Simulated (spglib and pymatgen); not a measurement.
Data:

```
CELL_PARAMETERS angstrom
      5.06331     0.00000     0.00000
     -2.53165     4.38496     0.00000
      0.00000     0.00000     8.15574
ATOMIC_POSITIONS crystal
  Ta 0.33333 0.66667 0.43403
  Ta 0.66667 0.33333 0.56597
  Ta 0.66667 0.33333 0.93403
  Ta 0.33333 0.66667 0.06597
  Zn 0.00000 0.00000 0.50000
  Zn 0.00000 0.00000 0.00000
  Zn 0.82783 0.17217 0.25000
  Zn 0.17217 0.82783 0.75000
  Zn 0.65566 0.82783 0.75000
  Zn 0.34434 0.17217 0.25000
  Zn 0.82783 0.65566 0.25000
  Zn 0.17217 0.34434 0.75000
```

### Question
What is the symmetry of this crystal? Give space group, standard cell and sites.

### Answer
Hexagonal, point group 6/mmm, Pearson symbol hP12; the primitive cell holds 12 atoms. Sites, in one of the equivalent choices of origin:

Space group P6₃/mmc (No. 194); a = 5.063 Å, b = 5.063 Å, c = 8.156 Å, α = 90.00°, β = 90.00°, γ = 120.00°

```csv
atom,site,symmetry,x,y,z
Ta,4f,3m.,0.3333,0.6667,0.0660
Zn,2a,-3m.,0.0000,0.0000,0.0000
Zn,6h,mm2,0.3443,0.1722,0.2500
```

Coordinates from mp-1102895 of the Materials Project (computed, not measured). By spglib and pymatgen, symprec 0.01 Å.
